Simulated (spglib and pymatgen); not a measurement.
Simulated powder pattern, Cu Kα1, λ = 1.54056 Å (kinematic, ideal powder, no thermal factors, no anomalous dispersion; the 14 strongest lines at most, above 1 %, up to 2θ = 90°):

```json
[
 {"2θ (°)": "21.69", "I/Imax (%)": "15"},
 {"2θ (°)": "26.15", "I/Imax (%)": "21"},
 {"2θ (°)": "30.29", "I/Imax (%)": "26"},
 {"2θ (°)": "34.23", "I/Imax (%)": "99"},
 {"2θ (°)": "37.57", "I/Imax (%)": "100"},
 {"2θ (°)": "40.44", "I/Imax (%)": "40"},
 {"2θ (°)": "44.22", "I/Imax (%)": "29"},
 {"2θ (°)": "46.15", "I/Imax (%)": "14"},
 {"2θ (°)": "46.35", "I/Imax (%)": "14"},
 {"2θ (°)": "56.20", "I/Imax (%)": "19"},
 {"2θ (°)": "60.96", "I/Imax (%)": "35"},
 {"2θ (°)": "61.46", "I/Imax (%)": "22"},
 {"2θ (°)": "73.70", "I/Imax (%)": "17"},
 {"2θ (°)": "74.16", "I/Imax (%)": "17"}
]
```

### Question
To which candidate does the pattern belong?
A. TmMnGe, P-62m (No. 189), a = b = 6.8086 Å, c = 4.0933 Å, α = β = 90.00°, γ = 120.00°
B. Tm(NiGe)2, I4/mmm (No. 139), a = b = 4.0078 Å, c = 9.6687 Å, α = β = γ = 90.00°
C. TmSnGe, Cmcm (No. 63), a = 4.1911 Å, b = 16.2257 Å, c = 4.0297 Å, α = β = γ = 90.00°
D. Tm(MnSn)6, P6/mmm (No. 191), a = b = 5.6704 Å, c = 9.1439 Å, α = β = 90.00°, γ = 120.00°

### Answer
A, TmMnGe, P-62m (No. 189), a = b = 6.8086 Å, c = 4.0933 Å, α = β = 90.00°, γ = 120.00°

Other candidates: TmSnGe, DFT-relaxed, Materials Project mp-1025129; Tm(MnSn)6, DFT-relaxed, Materials Project mp-4298; Tm(NiGe)2, DFT-relaxed, Materials Project mp-4195.

Structure: Materials Project mp-11615, relaxed with DFT. Worked out with spglib and pymatgen to 0.01 Å.
